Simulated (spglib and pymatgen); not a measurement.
EuAl3Pd2: hexagonal, a = 9.6685 Å, b = 9.6685 Å, c = 4.3404 Å, α = 90.00°, β = 90.00°, γ = 120.00°.

Problem. Give the spacings of the planes (012) and (-1 0 1) and the angle between them.

Solution. d(012) = 2.101 Å, d(-1 0 1) = 3.853 Å, angle between normals 36.7°; both lie in the zone [1 -2 1].

Problem. Compute d for (3 -1 2) and (0 2 -1) and their interplanar angle.

Solution. d(3 -1 2) = 1.790 Å, d(0 2 -1) = 3.013 Å, angle between normals 119.7°; both lie in the zone [-1 1 2].

Problem. Compute d for (1 -2 3) and (3 -1 0) and their interplanar angle.

Solution. d(1 -2 3) = 1.386 Å, d(3 -1 0) = 3.165 Å, angle between normals 84.6°; both lie in the zone [395].

Coordinates from mp-1189717 of the Materials Project (computed, not measured). Analysis: spglib and pymatgen, 0.01 Å.
